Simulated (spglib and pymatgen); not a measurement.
**LiGa(SiO₃)₂ in P2₁/c**

Space group P2₁/c (No. 14); a = 9.2835 Å, b = 8.7265 Å, c = 5.3148 Å, α = 90.00°, β = 101.82°, γ = 90.00°

```json
[
 {"atom": "Li", "site": "4e", "symmetry": "1", "x": "0.2471", "y": "0.9934", "z": "0.0110"},
 {"atom": "Ga", "site": "4e", "symmetry": "1", "x": "0.2504", "y": "0.3526", "z": "0.0132"},
 {"atom": "Si", "site": "4e", "symmetry": "1", "x": "0.0477", "y": "0.8400", "z": "0.2771"},
 {"atom": "Si", "site": "4e", "symmetry": "1", "x": "0.5480", "y": "0.1601", "z": "0.2971"},
 {"atom": "O", "site": "4e", "symmetry": "1", "x": "0.1162", "y": "0.0101", "z": "0.3018"},
 {"atom": "O", "site": "4e", "symmetry": "1", "x": "0.1350", "y": "0.3324", "z": "0.2902"},
 {"atom": "O", "site": "4e", "symmetry": "1", "x": "0.3648", "y": "0.1659", "z": "0.2334"},
 {"atom": "O", "site": "4e", "symmetry": "1", "x": "0.1079", "y": "0.7647", "z": "0.0338"},
 {"atom": "O", "site": "4e", "symmetry": "1", "x": "0.6039", "y": "0.2737", "z": "0.0898"},
 {"atom": "O", "site": "4e", "symmetry": "1", "x": "0.3778", "y": "0.4952", "z": "0.2295"}
]
```

Task: Decompose the zone-centre vibrations into irreducible representations and say which are IR or Raman active.

Result: Point group 2/m, 40 atoms in the primitive cell, 120 modes. Γ = 30Ag + 30Bg + 30Au + 30Bu. Acoustic: Au + 2Bu. IR active: 29Au + 28Bu. Raman active: 30Ag + 30Bg. Silent: none. (Labels as in phonopy's character tables, standard setting.)

Task: Can this crystal be polar, piezoelectric or chiral, and how many independent tensor components has it?

Result: 
- Point group = 2/m
- Centre of inversion = yes
- Chiral (Sohncke) group = no
- Spontaneous polarisation = forbidden
- Dielectric tensor = 4 independent; non-zero ε11, ε22, ε33, ε13
- Piezoelectric tensor = all zero
- Elastic tensor = 13 independent; non-zero C11, C12, C13, C15, C22, C23, C25, C33, C35, C44, C46, C55, C66

(Cartesian frame: b along y, a along x; Voigt indices.)

Coordinates from mp-6241 of the Materials Project (computed, not measured). (spglib and pymatgen; tolerance 0.01 Å.)
